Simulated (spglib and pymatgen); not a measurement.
Simulated powder pattern, Cu Kα, λ = 1.54184 Å (kinematic, ideal powder, no thermal factors, no anomalous dispersion; the 14 strongest lines at most, above 1 %, up to 2θ = 90°):

```tsv
2θ (°)	I/Imax (%)
9.81	31
29.73	8.8
32.56	17
36.97	100
40.01	19
44.36	30
45.54	3.5
54.31	6.3
60.54	6.6
61.25	20
64.53	9.1
70.68	11
76.76	21
78.70	9.2
```

Problem. Which structure gives this pattern?
A) TiCd, P4/nmm, origin choice 1 (No. 129), a = b = 2.8881 Å, c = 9.0142 Å, α = β = γ = 90.00°
B) CdTe, F-43m (No. 216), a = b = c = 6.5642 Å, α = β = γ = 90.00°
C) TiAl, P4/mmm (No. 123), a = b = 2.8108 Å, c = 4.0664 Å, α = β = γ = 90.00°
D) TiB2, P6/mmm (No. 191), a = b = 3.0259 Å, c = 3.2288 Å, α = β = 90.00°, γ = 120.00°

Solution. A, TiCd, P4/nmm, origin choice 1 (No. 129), a = b = 2.8881 Å, c = 9.0142 Å, α = β = γ = 90.00°

Other candidates: TiB2, DFT-relaxed, Materials Project mp-1145; CdTe, DFT-relaxed, Materials Project mp-406; TiAl, DFT-relaxed, Materials Project mp-1953.

The structure is the DFT-relaxed one (GGA, GGA+U or r2SCAN) of Materials Project entry mp-30500. Worked out with spglib and pymatgen to 0.01 Å.
